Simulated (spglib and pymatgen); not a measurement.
Consider the following.

```
Rb(FeAs)2
1.0
   -1.81906     1.81906     7.71132
    1.81906    -1.81906     7.71132
    1.81906     1.81906    -7.71132
Rb Fe As
1 2 2
Direct
  0.00000   0.00000   0.00000
  0.75000   0.25000   0.50000
  0.25000   0.75000   0.50000
  0.34953   0.34953   0.00000
  0.65047   0.65047   0.00000
```

### Question
Reduce this cell to its standard setting and name the space group.

### Answer
Tetragonal, point group 4/mmm, Pearson symbol tI10; the primitive cell holds 5 atoms. Sites, in one of the equivalent choices of origin:

Space group I4/mmm (No. 139); a = b = 3.638 Å, c = 15.423 Å, α = β = γ = 90.00°

| atom | site | symmetry | x | y | z |
|---|---|---|---|---|---|
| Rb | 2a | 4/mmm | 0.0000 | 0.0000 | 0.0000 |
| Fe | 4d | -4m2 | 0.0000 | 0.5000 | 0.2500 |
| As | 4e | 4mm | 0.0000 | 0.0000 | 0.3495 |

Coordinates from mp-975359 of the Materials Project (computed, not measured). Worked out with spglib and pymatgen to 0.01 Å.
